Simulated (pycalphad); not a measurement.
All values are pycalphad results on the COST 507 light-alloy database (1999) (1 atm), not direct measurements. The data set is of 1999 and partly superseded. The system is extrapolated from its subsystems; higher-order compounds may be missing. Diffusion is slow at the low end, where real alloys seldom reach equilibrium.

How does the equilibrium phase assembly of Al-11.86Cu-22.98Zn (wt.%) change on cooling from 1100 K to 380 K?


| T (K) | phases above | phases below |
|---|---|---|
| 855.0 | LIQUID | FCC_A1 + LIQUID |
| 815.8 | FCC_A1 + LIQUID | BCC_A2 + FCC_A1 + LIQUID |
| 810.9 | BCC_A2 + FCC_A1 + LIQUID | BCC_A2 + FCC_A1 |
| 670.4 | BCC_A2 + FCC_A1 | ALCU_THETA + BCC_A2 + FCC_A1 |
| 441 ± 1 | ALCU_THETA + BCC_A2 + FCC_A1 | ALCU_THETA + FCC_A1 + HCP_ZN |
Changes were sought between steps of 40 K, so a narrower field can be missed.

Database names, with the compositions (at.%) that they take in these runs: ALCU_THETA: Al 67 Cu 33. FCC_A1 is fcc; BCC_A2 is bcc; HCP_ZN is hcp (Zn).
